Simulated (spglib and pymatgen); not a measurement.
Space group F-43m (No. 216); a = b = c = 7.0324 Å, α = β = γ = 90.00°

```
atom  site  symmetry       x       y       z
----  ----  --------  ------  ------  ------
Ho      4c      -43m  0.2500  0.2500  0.2500
Cu     16e       .3m  0.6258  0.6258  0.6258
Au      4a      -43m  0.0000  0.0000  0.0000
```

Q: Describe the stacking of atomic layers parallel to (001) and the surface mesh of an ideal cut.

A: Surface mesh 4.973 Å × 4.973 Å, angle 90.0°, area 24.73 Å². The stacking repeats (up to a lateral shift) every 3.516 Å. Layers (atoms within 0.1 Å grouped), per mesh:

```json
[
 {"layer": "1", "height (Å)": "0.00", "atoms": "Au", "gap to next (Å)": "0.88"},
 {"layer": "2", "height (Å)": "0.88", "atoms": "Cu2", "gap to next (Å)": "0.87"},
 {"layer": "3", "height (Å)": "1.76", "atoms": "Ho", "gap to next (Å)": "0.87"},
 {"layer": "4", "height (Å)": "2.63", "atoms": "Cu2", "gap to next (Å)": "0.88"}
]
```

Structure: Materials Project mp-1024994, relaxed with DFT. Analysis: spglib and pymatgen, 0.01 Å.
